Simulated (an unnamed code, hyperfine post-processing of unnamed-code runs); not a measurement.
# Li2NiP2O7: paramagnetic NMR shifts, part 2 of 2

Aim: the shifts that the unpaired electrons of Ni give to the NMR lines of 7Li, 31P and 17O in Li2NiP2O7 at 330 K.

DFT, PBEsol+U, plane-wave PAW, default files, collinear spin, scalar-relativistic.

So far. Step 2 (The ferromagnetic state): Spin density in the ac plane at fractional y = 0.302, with atoms of P and O and Li within 0.2 Å of it.

### 3. Spin flips

Above the ordering point the moments are not free: their couplings set the Weiss constant, which scales every shift. Reversing one ion measures these couplings, and shows at once how much of each shift that ion sends.

input.yaml

```yaml
crystal:
  lattice:
    - [5.2181518387, 0.0, 0.0]
    - [-1.6428278064, 6.3386960831, 0.0]
    - [-1.1120433245, -3.5261183029, 7.8774679667]
  atoms:
    - { symbol: Ni, position: [0.9066496656, 0.4000881315, 0.6308350078], spin: -1.7 }
    - { symbol: Ni, position: [0.0933503344, 0.5999118685, 0.3691649922], spin: 1.7 }
    - { symbol: P, position: [0.7588906298, 0.8503869407, 0.6229575289] }
    - { symbol: P, position: [0.4100879355, 0.3255492028, 0.1199818929] }
    - { symbol: P, position: [0.5899120645, 0.6744507972, 0.8800181071] }
    - { symbol: P, position: [0.2411093702, 0.1496130593, 0.3770424711] }
    - { symbol: O, position: [0.9171928022, 0.1051974006, 0.6720173344] }
    - { symbol: O, position: [0.9469723998, 0.6982207674, 0.5870552493] }
    - { symbol: O, position: [0.6974109716, 0.4844669248, 0.2196711184] }
    - { symbol: O, position: [0.8046044018, 0.5447781425, 0.8655355229] }
    - { symbol: O, position: [0.5910474225, 0.8139574979, 0.0612840441] }
    - { symbol: O, position: [0.4970991044, 0.2383019356, 0.5170898353] }
    - { symbol: O, position: [0.3131227277, 0.1375574757, 0.1990886605] }
    - { symbol: O, position: [0.6868772723, 0.8624425243, 0.8009113395] }
    - { symbol: O, position: [0.5029008956, 0.7616980644, 0.4829101647] }
    - { symbol: O, position: [0.4089525775, 0.1860425021, 0.9387159559] }
    - { symbol: O, position: [0.1953955982, 0.4552218575, 0.1344644771] }
    - { symbol: O, position: [0.3025890284, 0.5155330752, 0.7803288816] }
    - { symbol: O, position: [0.0530276002, 0.3017792326, 0.4129447507] }
    - { symbol: O, position: [0.0828071978, 0.8948025994, 0.3279826656] }
    - { symbol: Li, position: [0.8131764584, 0.2876451299, 0.9587717827] }
    - { symbol: Li, position: [0.6904659324, 0.7999664014, 0.2738690304] }
    - { symbol: Li, position: [0.3095340676, 0.2000335986, 0.7261309696] }
    - { symbol: Li, position: [0.1868235416, 0.7123548701, 0.0412282173] }
magnetization:
  spin_polarized: true
kpoints:
  mp_grid: { grid: [5, 4, 3] }
scf:
  lower_state_search: "off"
  occupations: { method: fermi_dirac, width: 0.02 }
hamiltonian:
  xc: pbesol
  hubbard: [{ species: Ni, l: d, u_eff: 5 }]
output:
  efg:
    contact_densities: true
    quadrupole_moments_barn: { Ni: 0.162, O: -0.02558, Li: -0.0401 }
  forces: false
```

Command:

```bash
$ dft run input.yaml --threads 4 --pin off --max-ram 16384MiB --backend cpu --events-out ev --progress --plain --runs-dir out
```

The program printed:

```text
[a pick of lines, long numbers rounded; other set-up, energy and force rows are left out]
[...]
atom   1  Ni V_zz =    -0.529366   η = 0.5351   by run symmetry: allowed   C_q = -2.0736 MHz
[...]
atom   2  Ni V_zz =    -0.529366   η = 0.5351   by run symmetry: allowed   C_q = -2.0736 MHz
[...]
atom   3  P  V_zz =    +5.168040   η = 0.1636   by run symmetry: allowed
[...]
atom   4  P  V_zz =    +5.261648   η = 0.3400   by run symmetry: allowed
[...]
atom   5  P  V_zz =    +5.261647   η = 0.3400   by run symmetry: allowed
[...]
atom   6  P  V_zz =    +5.168040   η = 0.1636   by run symmetry: allowed
[...]
atom   7  O  V_zz =    +9.585734   η = 0.0994   by run symmetry: allowed   C_q = -5.9290 MHz
[...]
atom   8  O  V_zz =    +9.049229   η = 0.8236   by run symmetry: allowed   C_q = -5.5971 MHz
[...]
atom   9  O  V_zz =    +9.908272   η = 0.1513   by run symmetry: allowed   C_q = -6.1285 MHz
[...]
atom  14  O  V_zz =   +12.844471   η = 0.5068   by run symmetry: allowed   C_q = -7.9446 MHz
[...]
atom  15  O  V_zz =    +9.898800   η = 0.4748   by run symmetry: allowed   C_q = -6.1226 MHz
[...]
atom  16  O  V_zz =    +8.229923   η = 0.0372   by run symmetry: allowed   C_q = -5.0904 MHz
[...]
atom  17  O  V_zz =    +8.532101   η = 0.4010   by run symmetry: allowed   C_q = -5.2773 MHz
[...]
atom  18  O  V_zz =    +9.908273   η = 0.1513   by run symmetry: allowed   C_q = -6.1285 MHz
[...]
atom  19  O  V_zz =    +9.049231   η = 0.8236   by run symmetry: allowed   C_q = -5.5971 MHz
[...]
atom  20  O  V_zz =    +9.585736   η = 0.0994   by run symmetry: allowed   C_q = -5.9290 MHz
[...]
atom  21  Li V_zz =    -0.164314   η = 0.3646   by run symmetry: allowed   C_q = +0.1593 MHz
[...]
atom  22  Li V_zz =    -0.119563   η = 0.6021   by run symmetry: allowed   C_q = +0.1159 MHz
[...]
atom  23  Li V_zz =    -0.119563   η = 0.6021   by run symmetry: allowed   C_q = +0.1159 MHz
[...]
atom  24  Li V_zz =    -0.164314   η = 0.3646   by run symmetry: allowed   C_q = +0.1593 MHz
[...]
Occupation matrices written to <dir>
```

Elapsed: 1.8 min, on 4 threads of Arm Neoverse V1, shared host; peak memory 1.8 GiB; 6.9 min of CPU time.

The parallel state has -23245.8081 eV at zero smearing. Each flip reverses one ion with all its periodic images. It gives an energy and, by half the change of the contact field, the share of that set of ions in each shift at 330 K (ppm; atoms of one site can get unlike shares):

```tsv
atom reversed	energy (eV)	change (meV)	Li(1)	Li(2)	P(1)	P(2)	O(1)	O(2)	O(3)
Ni1	-23245.8073	0.8	-6.9 / 18	-19 / 0.1	2850 / 3680	-18 / 3170	204 / 10900	9150 / 9350	7.4 / 12100
```

In mean-field theory Θ = ΔE (S + 1) / (6 S k_B): Θ = 3 K. Couplings between an ion and its own images are missing, but in this cell they lie beyond the nearest magnetic neighbours. Θ = 0 is used for the shifts.

### 4. Other levels of theory

Spin transfer to the ligands hangs on how far the functional delocalises the open shell, so other levels show how much the fields depend on it.

Contact fields (T) with all moments parallel; times on 4 threads of Arm Neoverse V1, shared host. Each level takes the cutoff that its files ask for.

```tsv
level	moment (μB)	time	Li(1)	Li(2)	P(1)	P(2)	O(1)	O(2)
PBEsol +U Ni 5 eV	4.00	92 s	0.00414	-0.00707	2.41	1.16	4.11	6.82
r2SCAN +U Ni 1 eV	4.00	2.1 min	-3.6e-4	-0.0126	2.50	1.22	4.67	7.87
PBEsol +U Ni 6.2 eV	4.00	69 s	0.00365	-0.00635	2.29	1.11	3.84	6.36
```

### 5. Shifts at temperature

The shift is δ = B · g μB (S + 1) / (3 k_B (T − Θ)) with g = 2; at 330 K and Θ = 0 K one tesla gives 2714 ppm. The anisotropy is a sum over point dipoles on the Ni ions, scaled alike; on atoms bound to Ni, spin in their own p shell adds an anisotropy that this leaves out.

```tsv
site	nucleus	δ_iso (ppm)	reduced anisotropy (ppm)	asymmetry
Li(1)	7Li	11	448	0.26
Li(2)	7Li	-19	260	0.71
P(1)	31P	6530	327	0.93
P(2)	31P	3150	-255	0.38
O(1)	17O	11100	1140	0.05
O(2)	17O	18500	-1050	0.40
O(3)	17O	12100	1090	0.22
O(4)	17O	7880	1100	0.14
O(5)	17O	298	169	0.15
O(6)	17O	12200	1190	0.29
O(7)	17O	486	130	0.59
```

The reduced anisotropy is δ_zz − δ_iso, with zz the principal value farthest from δ_iso. The Weiss constant adds its own doubt: exchange couplings from semilocal functionals with a U can miss even their sign, and a Θ lower by 100 K would lower every shift by 23 %.

7Li MAS at 11.7 T (193.6 MHz), 30 kHz, 330 K; contact and dipolar shift alone, no orbital or quadrupolar part; lines under 1.5 % of the strongest are left out. Lines of the NMR spectrum (strongest = 100):

```tsv
position (ppm)	label	intensity
-453.6	Li(1) -3	1.6
-329.1	Li(2) -2	4.1
-298.7	Li(1) -2	10
-174.1	Li(2) -1	28
-143.7	Li(1) -1	55
-19.2	Li(2) centre	100
11.2	Li(1) centre	49
135.8	Li(2) +1	23
166.2	Li(1) +1	22
290.7	Li(2) +2	6.4
321.1	Li(1) +2	19
476.1	Li(1) +3	4.6
```

31P MAS at 11.7 T (201.8 MHz), 30 kHz, 330 K; contact and dipolar shift alone, no orbital or quadrupolar part; lines under 1.5 % of the strongest are left out. NMR lines, with heights relative to the strongest:

```tsv
position (ppm)	label	intensity
2857.4	P(2) -2	6.9
3006.1	P(2) -1	19
3154.7	P(2) centre	100
3303.3	P(2) +1	29
3452.0	P(2) +2	2.7
6086.4	P(1) -3	2.0
6235.1	P(1) -2	9.4
6383.7	P(1) -1	36
6532.3	P(1) centre	64
6681.0	P(1) +1	34
6829.6	P(1) +2	10
6978.2	P(1) +3	2.2
```

### 6. Results

```json
{
  "spin of Ni": "1.00",
  "Weiss constant, mean field (rough, not used)": "3 K",
  "7Li contact shift at 330 K, Θ = 0 K": "11, -19 ppm",
  "31P contact shift at 330 K, Θ = 0 K": "6530, 3150 ppm",
  "17O contact shift at 330 K, Θ = 0 K": "11100, 18500, 12100, 7880, 298, 12200, 486 ppm"
}
```

In words: At 330 K the Ni moments shift 7Li on Li(1) by 11 ppm, 7Li on Li(2) by -19 ppm, 31P on P(1) by 6530 ppm, 31P on P(2) by 3150 ppm, 17O on O(1) by 11100 ppm and 17O on O(2) by 18500 ppm, scaled with a pure Curie law. No measured Weiss constant is at hand, and the one from single flips is too rough to scale with, so the shifts are given for a pure Curie law; each 30 K of Θ would move them by about 9 %. Over the levels shown that keep the moment, the field at Li(1) runs from -3.6e-4 T (r2SCAN +U Ni 1 eV) to 0.00414 T (PBEsol +U Ni 5 eV); among the sites in the table it changes sign at Li(1). On Li(1) the levels differ even in sign, so neither size nor sign of that shift is settled. 1 further run of this session (trial settings, or flips that did not finish) is not shown. The shift of Li(2) is negative: the spin density at the nucleus is opposite to the Ni moments, the mark of spin polarisation outweighing delocalisation. All this holds only well above the ordering temperature and the strongest exchange, neither of which is computed. The orbital (chemical) shift and the pseudocontact shift from g anisotropy are not included. g = 2 is used; Ni²⁺ has g near 2.2, which would raise the shifts by about a tenth. For anions bound to the magnetic ion the point-dipole anisotropy lacks the spin in their own p orbitals, and their lines are broad and relax fast. On O(5) and O(7) total and valence fields differ by over a quarter of the total (by up to 0.80 times the total); that core part hangs on the functional and on the program's treatment of the cores, and where it exceeds the total neither size nor sign of the shift is settled. The dipole sum is for a spherical crystallite; bulk susceptibility, which broadens real lines, and quadrupolar couplings are left out.

[Logs are printed without paths, hosts, clocks, repeated set-up lines and the standing remarks that a program may print on its own settings, such as how far it seeks lower states.]

[Hosts, paths, dates, database ids (printed as entryN), source tags and the programs' standing remarks are cut or masked in the printed files.]
